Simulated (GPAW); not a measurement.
## N K ELNES/XANES of wurtzite (GaN)₁₋ₓ(InN)ₓ at x = 0.5 from DFT

What does the N K edge look like in wurtzite (GaN)₁₋ₓ(InN)ₓ at x = 0.5?

Main program and level: GPAW 26.7.0; X-ray absorption from dipole matrix elements to empty bands, plane-wave PAW PBE.

## 1. The starting structure

The cell holds 16 atoms: 4 In, 8 N and 4 Ga. Its edges and angles: a = 6.734 Å, b = 5.832 Å, c = 5.444 Å, α = 90.0°, β = 90.0°, γ = 90.0°. 16-atom wurtzite cell, 4 of 8 Ga sites taken by In at random, lattice constants typed for the ends and interpolated (Vegard).

Coordinates:

```xyz
16
Lattice="6.7340 0.0000 0.0000 0.0000 5.8318 0.0000 0.0000 0.0000 5.4440" Properties=species:S:1:pos:R:3 pbc="T T T"
In    6.7323    0.0127    5.4242
N     0.0060    1.9498    0.6702
In    6.7298    1.9282    2.7171
N     6.7251    0.0050    3.3960
Ga    1.6865    2.9303    0.0067
N     1.6928    4.8569    0.6604
In    1.6940    4.8419    2.7244
N     1.6792    2.9286    3.3991
Ga    3.3664    5.8056    5.4430
N     3.3613    1.9454    0.6641
Ga    3.3752    1.9343    2.7281
N     3.3567    5.8208    3.3935
Ga    5.0347    2.9128    0.0214
N     5.0522    4.8601    0.6582
In    5.0773    4.8623    2.7239
N     5.0753    2.9352    3.3920
```

## 2. Relaxation

Bond lengths around the absorber set the edge shape, so the atoms are relaxed before any spectrum.

File relax.py:

```python
import numpy as np
from ase import Atoms
from ase.parallel import parprint, paropen
from gpaw import GPAW, PW, FermiDirac, Mixer, MixerDif, setup_paths
from ase.optimize import BFGS

atoms = Atoms('InNInNGaNInNGaNGaNGaNInN',
    cell=[[6.734, 0, 0],
     [0, 5.831815, 0],
     [0, 0, 5.444]],
    scaled_positions=[[0.999743, 0.002184, 0.996365],
     [0.000889, 0.33433, 0.123114],
     [0.999374, 0.33063, 0.499108],
     [0.998676, 0.000849, 0.623805],
     [0.250442, 0.502465, 0.001222],
     [0.251377, 0.832829, 0.121303],
     [0.25156, 0.83026, 0.500433],
     [0.249362, 0.502174, 0.624384],
     [0.499914, 0.995507, 0.999817],
     [0.499151, 0.333585, 0.121983],
     [0.501216, 0.331687, 0.501114],
     [0.498476, 0.998117, 0.623345],
     [0.747659, 0.499474, 0.003939],
     [0.750255, 0.833379, 0.120898],
     [0.753982, 0.83376, 0.50034],
     [0.753678, 0.503306, 0.623078]],
    pbc=True)
atoms.calc = GPAW(legacy_gpaw=True, mode=PW(500, force_complex_dtype=True), xc='PBE', setups={},
    kpts={'size': (3, 3, 3), 'gamma': True}, occupations=FermiDirac(0.08),
    charge=0, mixer=Mixer(0.1, 5, 50), maxiter=150,
    convergence={'density': 0.0001, 'eigenstates': 1e-6}, txt='relax.txt')
steps = []
opt = BFGS(atoms, logfile='-')
opt.attach(lambda: steps.append([atoms.get_potential_energy(), float(np.linalg.norm(atoms.get_forces(), axis=1).max())]))
done = opt.run(fmax=0.05, steps=30)
out = dict(done=bool(done), steps=steps, frac=atoms.get_scaled_positions().tolist())
import json
with paropen('out.json', 'w') as f:
    json.dump(out, f)
```

Started as:

```bash
$ OMP_NUM_THREADS=1 mpirun -n 4 gpaw python relax.py
```

Numbers of over 12 decimals in the logs are rounded to 6 here.

What it wrote:

```text
Input parameters:
  convergence: {density: 0.0001,
                eigenstates: 1e-06}
  kpts: {gamma: True,
         size: (3, 3, 3)}
  maxiter: 150
  mixer: {backend: pulay,
          beta: 0.1,
          method: separate,
          nmaxold: 5,
          weight: 50}
  mode: {ecut: 500.0,
         force_complex_dtype: True,
         name: pw}
  occupations: {fixmagmom: False,
                name: fermi-dirac,
[...]
Forces in eV/Ang:
[...]
14 In   -0.02525   -0.00278   -0.02033
 15 N     0.00913   -0.00392    0.02670
Step     Time          Energy          fmax
BFGS:    0 02:00:18      -85.635536        3.050546
BFGS:    1 02:00:41      -86.211438        2.221393
BFGS:    2 02:01:10      -86.992378        1.068503
BFGS:    3 02:01:27      -87.048284        0.698698
[...]
BFGS:    7 02:02:27      -87.118217        0.058766
BFGS:    8 02:02:38      -87.118572        0.038159
[key lines of the parts left out:]
Converged after 5 iterations.
Dipole moment: (-0.548276, -0.635395, -8.077930) |e|*Ang
Free energy:    -87.118572
Fermi level: 6.94247
```

Elapsed: 3 min, on 4 MPI ranks of Arm Neoverse V2, shared host; peak memory 0.32 GiB; 12 min of CPU time.

In 8 steps the energy fell by 1484 meV (energies extrapolated to zero smearing) and the largest force to 0.038 eV/Å. Atom 2 (N; the text counts from 1, the script from 0) is among those that moved most, by 0.18 Å.

## 3. Ground state of the crystal

The ground state comes first: it tells whether the system has a gap, which decides how the excited electron is treated.

File scf.py:

```python
import numpy as np
from ase import Atoms
from ase.parallel import parprint, paropen
from gpaw import GPAW, PW, FermiDirac, Mixer, MixerDif, setup_paths
from gpaw.test import gen
setup_paths.insert(0, '.')
gen('N', name='nch1s', xcname='PBE', corehole=(1, 0, 0), write_xml=True)
from gpaw.mpi import world
world.barrier()

atoms = Atoms('InNInNGaNInNGaNGaNGaNInN',
    cell=[[6.734, 0, 0],
     [0, 5.831815, 0],
     [0, 0, 5.444]],
    scaled_positions=[[0.0002067, 0.0000013, 0.0032299],
     [0.0000491, 0.3602387, 0.104931],
     [0.0004229, 0.341805, 0.5017335],
     [0.0006892, 0.9953325, 0.6115496],
     [0.2604299, 0.4974265, 0.9998865],
     [0.2674756, 0.8233766, 0.1057895],
     [0.2613279, 0.8290247, 0.5004851],
     [0.2675916, 0.4886995, 0.6379398],
     [0.5002335, 0.0057828, 0.9995254],
     [0.5000611, 0.3281389, 0.1330869],
     [0.5005598, 0.3319182, 0.5018206],
     [0.5005384, 0.0244588, 0.6396431],
     [0.7395844, 0.4974459, 0.9999243],
     [0.7329874, 0.8234034, 0.1058579],
     [0.7400158, 0.8292635, 0.5004653],
     [0.7334115, 0.4889873, 0.6379079]],
    pbc=True)
atoms.calc = calc = GPAW(legacy_gpaw=True, mode=PW(500, force_complex_dtype=True), xc='PBE', setups={1: 'nch1s'},
    kpts={'size': (3, 4, 4), 'gamma': True}, occupations=FermiDirac(0.05),
    charge=0, mixer=Mixer(0.1, 5, 50), maxiter=150,
    convergence={'density': 0.0001, 'eigenstates': 1e-6}, txt='scf.txt')
energy = atoms.get_potential_energy() + calc.get_reference_energy()
ef = calc.get_fermi_level()
out = dict(energy=energy, fermi=ef, forces=atoms.get_forces().tolist())
parprint(f'all-electron energy {energy:.4f} eV, Fermi level {ef:.4f} eV')
ev = np.array([[calc.get_eigenvalues(k, s) for k in range(len(calc.get_ibz_k_points()))] for s in range(calc.get_number_of_spins())])
out['homo'], out['lumo'], out['counts'] = ev[ev < ef].max(), ev[ev > ef].min(), sorted(set((ev < ef).sum((0, 2)).tolist()))
out['filled'] = (ev[:, 0] < ef).sum(1).tolist()
import json
with paropen('out.json', 'w') as f:
    json.dump(out, f)
```

Started as:

```bash
$ OMP_NUM_THREADS=1 mpirun -n 4 gpaw python scf.py
```

What it wrote:

```text
Input parameters:
  convergence: {density: 0.0001,
                eigenstates: 1e-06}
  kpts: {gamma: True,
         size: (3, 4, 4)}
  maxiter: 150
  mixer: {backend: pulay,
          beta: 0.1,
          method: separate,
          nmaxold: 5,
          weight: 50}
  mode: {ecut: 500.0,
         force_complex_dtype: True,
         name: pw}
  occupations: {fixmagmom: False,
                name: fermi-dirac,
                width: 0.05}
  setups: {1: nch1s}
  xc: PBE

Initialize ...

[... PAW data sets ...]

Reference energy: -863294.136883  # eV

Spin-paired calculation

[... convergence settings ...]
Symmetries present (total): 1
  [... symmetry matrices ...]

48 k-points: 3 x 4 x 4 Monkhorst-Pack grid + [0.000000,1/8,1/8]
26 k-points in the irreducible part of the Brillouin zone
       k-points in crystal coordinates                weights
   0:     0.00000000    0.00000000    0.00000000          1/48
   1:     0.00000000    0.00000000    0.25000000          2/48
   2:     0.00000000    0.00000000    0.50000000          1/48
   3:     0.00000000    0.25000000   -0.25000000          2/48
   4:     0.00000000    0.25000000    0.00000000          2/48
   5:     0.00000000    0.25000000    0.25000000          2/48
   6:     0.00000000    0.25000000    0.50000000          2/48
   7:     0.00000000    0.50000000    0.00000000          1/48
   8:     0.00000000    0.50000000    0.25000000          2/48
   9:     0.00000000    0.50000000    0.50000000          1/48
          ...
  25:     0.33333333    0.50000000    0.50000000          2/48

Wave functions: Plane wave expansion
  Cutoff energy: 500.000 eV
  Number of coefficients (min, max): 5400, 5446
  Pulay-stress correction: 0.000000 eV/Ang^3 (de/decut=0.000000)
  Using FFTW library
  Wavefunction extrapolation:
    Improved wavefunction reuse through dual PAW basis

Occupation numbers: Fermi-Dirac:
  width: 0.0500  # eV

Eigensolver
   Davidson(niter=2)

Densities:
  Coarse grid: 35*32*30 grid
  Fine grid: 70*64*60 grid
  Total Charge: 0.000000

Density mixing:
  Method: separate
  Backend: pulay
  Linear mixing parameter: 0.1
  old densities: 5
  Width of damping distribution: 1.1
  Damping of long wavelength oscillations: 50

[... Hamiltonian set-up ...]
Number of atoms: 16
Number of atomic orbitals: 84
Number of bands in calculation: 67
Number of valence electrons: 104
Bands to converge: occupied

... initialized

Initializing position-dependent things.

Density initialized from atomic densities
Creating initial wave functions:
  67 bands from LCAO basis set

Positions:
   0 In     0.001392    0.000008    0.017584    ( 0.0000,  0.0000,  0.0000)
   1 N      0.000331    2.100845    0.571244    ( 0.0000,  0.0000,  0.0000)
   2 In     0.002848    1.993344    2.731437    ( 0.0000,  0.0000,  0.0000)
   3 N      0.004641    5.804595    3.329276    ( 0.0000,  0.0000,  0.0000)
   4 Ga     1.753735    2.900899    5.443382    ( 0.0000,  0.0000,  0.0000)
   5 N      1.801181    4.801780    0.575918    ( 0.0000,  0.0000,  0.0000)
   6 In     1.759782    4.834719    2.724641    ( 0.0000,  0.0000,  0.0000)
[...]
13 N      4.935937    4.801936    0.576290    ( 0.0000,  0.0000,  0.0000)
  14 In     4.983266    4.836111    2.724533    ( 0.0000,  0.0000,  0.0000)
  15 N      4.938793    2.851683    3.472771    ( 0.0000,  0.0000,  0.0000)

Unit cell:
           periodic     x           y           z      points  spacing
  1. axis:    yes    6.734000    0.000000    0.000000    35     0.1924
  2. axis:    yes    0.000000    5.831815    0.000000    32     0.1822
  3. axis:    yes    0.000000    0.000000    5.444000    30     0.1815

  Lengths:   6.734000   5.831815   5.444000
  Angles:   90.000000  90.000000  90.000000

Effective grid spacing dv^(1/3) = 0.1853

iter:   1  -101.183065
iter:   2   -93.892876   -1.03  -0.76
iter:   3   -87.257000   -0.51  -0.88
iter:   4   -87.258183   -1.52  -1.30
iter:   5   -87.150904   -2.54  -1.65
iter:   6   -87.142166   -3.51  -2.42
iter:   7   -87.141503c  -3.96  -2.64
iter:   8   -87.141722c  -4.63  -2.83
iter:   9   -87.141654c  -5.01  -3.06
iter:  10   -87.141706c  -5.84  -3.21
iter:  11   -87.141706c  -5.41  -3.35
iter:  12   -87.141700c  -6.58c -3.93
iter:  13   -87.141698c  -7.42c -4.09c

Converged after 13 iterations.

Dipole moment: (-0.548343, -0.633297, -8.079077) |e|*Ang

Energy contributions relative to reference atoms: (reference = -863294.136883)

Kinetic:       +209.386049
Potential:     -179.427000
External:        +0.000000
XC:            -117.118904
Entropy (-ST):   -0.000367
Local:           +0.018341
SIC:             +0.000000
--------------------------
Free energy:    -87.141881
Extrapolated:   -87.141698

Showing only first 2 kpts
 Kpt  Band  Eigenvalues  Occupancy
  0    50      6.61552    1.99583
  0    51      6.68988    1.98169
  0    52      7.13380    0.02972
  0    53      9.85669    0.00000

  1    50      6.48742    1.99968
  1    51      6.55771    1.99869
  1    52      8.48767    0.00000
  1    53      9.90381    0.00000

Fermi level: 6.92410

Gap: 0.444 eV
Transition (v -> c):
  (s=0, k=0, n=51, [0.00, 0.00, 0.00]) -> (s=0, k=0, n=52, [0.00, 0.00, 0.00])
No difference between direct/indirect transitions

Forces in eV/Ang:
  0 In    0.00517   -0.00177   -0.02571
  1 N     0.00082    0.00467   -0.01261
  2 In    0.00453    0.01311   -0.03014
  3 N    -0.00676   -0.00515   -0.02150
  4 Ga   -0.00768    0.00416    0.02258
  5 N    -0.03151    0.00021    0.00631
  6 In    0.02244   -0.00146   -0.03314
[...]
13 N     0.03105   -0.00002    0.00348
 14 In   -0.03667   -0.00324   -0.02904
 15 N     0.02009   -0.00288    0.00904
Scalar-relativistic atomic PBE calculation for N (Nitrogen, Z=7)
Core hole in 1s state (1s occupation: 2.0)
300 radial gridpoints.
|------------------------------------------------|
|------------------------------------------------|
[... the atom generator's iteration count ...]

Energy contributions:
-------------------------
Kinetic:      +54.339986
XC:            -6.566540
Potential:   -102.225710
-------------------------
Total:        -54.452265

state      eigenvalue         ekin         rmax
-----------------------------------------------
1s^2.0 :   -14.137683    22.057244        0.148
2s^2.0 :    -0.682897     2.376541        1.013
2p^3.0 :    -0.260504     1.824138        0.974
-----------------------------------------------
(units: Bohr and Hartree)

Generating PAW setup
Kinetic energy of the core from tauc = 44.141722
Cutoffs:
rc(s)=1.140
rc(p)=1.000
rc(d)=1.090
rc(vbar)=1.120
rc(comp)=1.090
rc(nct)=1.140

Kinetic energy of the core states: 44.114489
Charge: 0.0
Core electrons: 2.0
Valence electrons: 5.0
Pseudo-core charge: 0.012446
Shape function alpha=8.417
Pseudo-electron charge 5.019651
state    eigenvalue         norm
--------------------------------
2s(2) :    -0.682897     1.073459
*s    :     0.317103
2p(3) :    -0.260504     0.953429
*p    :     0.739496
*d    :     0.000000
--------------------------------

Diagonalizing with gridspacing h=0.050

state   all-electron     PAW
-------------------------------
2s:      -0.682897    -0.683965
2p:      -0.260504    -0.262602
*d:                    0.047814
*f:                    0.075943
-------------------------------
all-electron energy -863381.2786 eV, Fermi level 6.9241 eV
```

Elapsed: 52 s, on 4 MPI ranks; peak memory 0.33 GiB.

The mesh shows a gap of 0.44 eV. The excited electron is kept all the same, so that all members of the series, with or without a gap, are treated alike.

## 4. Reference energy of the cell

The photon energy needs a difference of total energies, so the cell and mesh of the coming hole run are first run without a hole.

scf.py, as its differences from that of step 3:

```diff
@@ -32,3 +32,3 @@
 atoms.calc = calc = GPAW(legacy_gpaw=True, mode=PW(500, force_complex_dtype=True), xc='PBE', setups={1: 'nch1s'},
-    kpts={'size': (3, 4, 4), 'gamma': True}, occupations=FermiDirac(0.05),
+    kpts={'size': (3, 3, 3), 'gamma': True}, occupations=FermiDirac(0.02),
     charge=0, mixer=Mixer(0.1, 5, 50), maxiter=150,
```

What it wrote:

```text
Input parameters:
  convergence: {density: 0.0001,
                eigenstates: 1e-06}
  kpts: {gamma: True,
         size: (3, 3, 3)}
  maxiter: 150
  mixer: {backend: pulay,
          beta: 0.1,
          method: separate,
          nmaxold: 5,
          weight: 50}
  mode: {ecut: 500.0,
         force_complex_dtype: True,
         name: pw}
  occupations: {fixmagmom: False,
                name: fermi-dirac,
[...]
2s(2) :    -0.682897     1.073459
*s    :     0.317103
2p(3) :    -0.260504     0.953429
*p    :     0.739496
*d    :     0.000000
--------------------------------

Diagonalizing with gridspacing h=0.050

state   all-electron     PAW
-------------------------------
2s:      -0.682897    -0.683965
2p:      -0.260504    -0.262602
*d:                    0.047814
*f:                    0.075943
-------------------------------
all-electron energy -863381.2544 eV, Fermi level 6.9139 eV
[key lines of the parts left out:]
Converged after 13 iterations.
Dipole moment: (-0.548297, -0.636064, -8.076133) |e|*Ang
Free energy:    -87.117469
Fermi level: 6.91391
```

The job ended after 32 s (4 MPI ranks; peak memory 0.3 GiB).

Reference energy: -863381.254 eV with the cores included.

(Continued in part 2 of 3.)

[Banner, clock and machine lines of the logs are left out without a mark of their own.]

[Logs are printed without paths, hosts, clocks, repeated set-up lines and the standing remarks that a program may print on its own settings, such as how far it seeks lower states.]

[Hosts, paths, dates, database ids (printed as entryN), source tags and the programs' standing remarks are cut or masked in the printed files.]

[Lists of maxima count a maximum above −3 eV only where it reaches 4 % of the highest in the window and stands out from its surroundings by 2 % of it (1.5 % where it reaches 55 %); shoulders and weaker maxima are passed over, and of the rest the first, up to two pre-edge ones and the few strongest are named.]
